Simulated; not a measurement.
## SiRu: a form to analyse

The cell below is in an arbitrary setting: basis, origin, orientation and order of atoms are not standard.

```xyz
2
Lattice="1.1005 5.8756 0.2526 -1.0772 -2.7687 -1.7624 -2.2918 -0.6932 2.4899" Properties=species:S:1:pos:R:3 pbc="T T T"
Ru    -1.2323     2.2276     1.3860
Si    -0.6250     1.1898    -0.7402
```

Question: What is the symmetry of this crystal? Give space group, standard cell and sites.

Answer: Cubic, point group m-3m, Pearson symbol cF8, rock salt structure; the primitive cell holds 2 atoms. Sites, in one of the equivalent choices of origin:

Space group Fm-3m (No. 225); a = b = c = 4.885 Å, α = β = γ = 90.00°

| atom | site | symmetry | x | y | z |
|---|---|---|---|---|---|
| Si | 4a | m-3m | 0.0000 | 0.0000 | 0.0000 |
| Ru | 4b | m-3m | 0.5000 | 0.5000 | 0.5000 |

Cell and atoms are relaxed ones (PBE, not spin-polarised, no dispersion term). These elements were put into this structure type; it need not be a real phase. By spglib and pymatgen, symprec 0.01 Å.
